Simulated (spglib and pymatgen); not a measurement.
Space group Cm (No. 8); a = 8.1507 Å, b = 16.1775 Å, c = 3.5831 Å, α = 90.00°, β = 101.26°, γ = 90.00°

```csv
atom,site,symmetry,x,y,z
Ca,4b,1,0.2364,0.3181,0.3425
Ca,4b,1,0.3584,0.1129,0.6726
Gd,2a,m,0.4989,0.5000,0.9979
B,4b,1,0.0510,0.1949,0.9197
B,2a,m,0.1247,0.5000,0.2988
O,2a,m,0.2989,0.5000,0.3930
O,4b,1,0.0328,0.2697,0.7284
O,2a,m,0.1719,0.0000,0.5782
O,4b,1,0.0390,0.4255,0.2520
O,4b,1,0.2082,0.1724,0.1169
O,4b,1,0.4135,0.3569,0.9183
```

Q: How many optical modes are there at Γ, of which symmetry, and which show in IR and Raman spectra?

A: Point group m, 18 atoms in the primitive cell, 54 modes. Γ = 29A' + 25A''. Acoustic: 2A' + A''. IR active: 27A' + 24A''. Raman active: 27A' + 24A''. Silent: none. (Labels as in phonopy's character tables, standard setting.)

Coordinates from mp-6943 of the Materials Project (computed, not measured). Analysis: spglib and pymatgen, 0.01 Å.
